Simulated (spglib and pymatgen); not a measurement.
Simulated powder pattern, Cu Kα, λ = 1.54184 Å (kinematic, ideal powder, no thermal factors, no anomalous dispersion; the 14 strongest lines at most, above 1 %, up to 2θ = 90°):

| 2θ (°) | I/Imax (%) |
|---|---|
| 28.78 | 28 |
| 34.47 | 100 |
| 37.65 | 53 |
| 37.66 | 53 |
| 37.67 | 53 |
| 43.93 | 50 |
| 48.07 | 16 |
| 48.08 | 16 |
| 48.09 | 16 |
| 59.20 | 18 |
| 59.22 | 15 |
| 59.61 | 15 |
| 72.69 | 31 |
| 72.70 | 16 |

Question: Pick the candidate that matches the pattern.
A. LaCe(B2Rh3)2, Pmmm (No. 47), a = 3.1218 Å, b = 5.5310 Å, c = 9.5813 Å, α = β = γ = 90.00°
B. CeB2Ru2Rh, Cmmm (No. 65), a = 5.6203 Å, b = 9.4888 Å, c = 3.0043 Å, α = β = γ = 90.00°
C. Ce2B4(IrRh)3, P2/m (No. 10), a = 5.5178 Å, b = 3.1018 Å, c = 9.5513 Å, α = γ = 90.00°, β = 90.01°

Answer: C, Ce2B4(IrRh)3, P2/m (No. 10), a = 5.5178 Å, b = 3.1018 Å, c = 9.5513 Å, α = γ = 90.00°, β = 90.01°

Other candidates: CeB2Ru2Rh, DFT-relaxed, Materials Project mp-1226655; LaCe(B2Rh3)2, DFT-relaxed, Materials Project mp-1223015.

Structure: Materials Project mp-1226873, relaxed with DFT. By spglib and pymatgen, symprec 0.01 Å.
